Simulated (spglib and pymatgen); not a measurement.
NaTbSe₂ structure problem

An unreduced description of a crystal follows.

```
CELL_PARAMETERS angstrom
     -5.21052     4.12768    -3.07981
     -3.42999    -2.30861    -0.06711
     -2.91450     0.54306     2.88268
ATOMIC_POSITIONS crystal
  Na 0.09017 0.52508 0.00509
  Se 0.35756 0.76929 0.24930
  Se 0.82278 0.28088 0.76089
  Tb 0.59017 0.02508 0.50509
```

Problem. Reduce this cell to its standard setting and name the space group.

Solution. Trigonal, point group -3m, Pearson symbol hR4; the primitive cell holds 4 atoms. Sites, in one of the equivalent choices of origin:

Space group R-3m, hexagonal axes (No. 166); a = b = 4.1351 Å, c = 20.7787 Å, α = β = 90.00°, γ = 120.00°

```csv
atom,site,symmetry,x,y,z
Na,3a,-3m,0.0000,0.0000,0.0000
Tb,3b,-3m,0.0000,0.0000,0.5000
Se,6c,3m,0.0000,0.0000,0.2442
```

Structure: Materials Project mp-999127, relaxed with DFT. Analysis: spglib and pymatgen, 0.01 Å.
